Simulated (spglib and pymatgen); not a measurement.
# NdCoRu in Imma

Space group Imma (No. 74); a = 5.1935 Å, b = 5.3051 Å, c = 7.7074 Å, α = β = γ = 90.00°

```
atom  site  symmetry       x       y       z
----  ----  --------  ------  ------  ------
Nd      4e       mm2  0.0000  0.2500  0.1225
Co      4b     2/m..  0.0000  0.0000  0.5000
Ru      4d     .2/m.  0.2500  0.2500  0.7500
```

In the conventional cell, repeated periodically, the Co atom at (0.0000, 0.0000, 0.5000) of the first cell is replaced by Sc; no atom relaxes.

Question: What space group results, and how do the sites split?

Answer: Monoclinic, point group 2/m (order 4, from 8), Pearson symbol mP12. Sites in one of the equivalent settings:

Space group P2/m (No. 10); a = 5.305 Å, b = 5.194 Å, c = 7.707 Å, α = β = γ = 90.00°

```csv
atom,site,symmetry,x,y,z
Nd,2n,m,0.2500,0.5000,0.3775
Nd,2m,m,0.2500,0.0000,0.1225
Co,1e,2/m,0.5000,0.5000,0.0000
Co,1b,2/m,0.0000,0.5000,0.0000
Ru,4o,1,0.2500,0.2500,0.7500
Sc,1c,2/m,0.0000,0.0000,0.5000
Co,1g,2/m,0.5000,0.0000,0.5000
```

Coordinates from mp-1220183 of the Materials Project (computed, not measured). By spglib and pymatgen, symprec 0.01 Å.
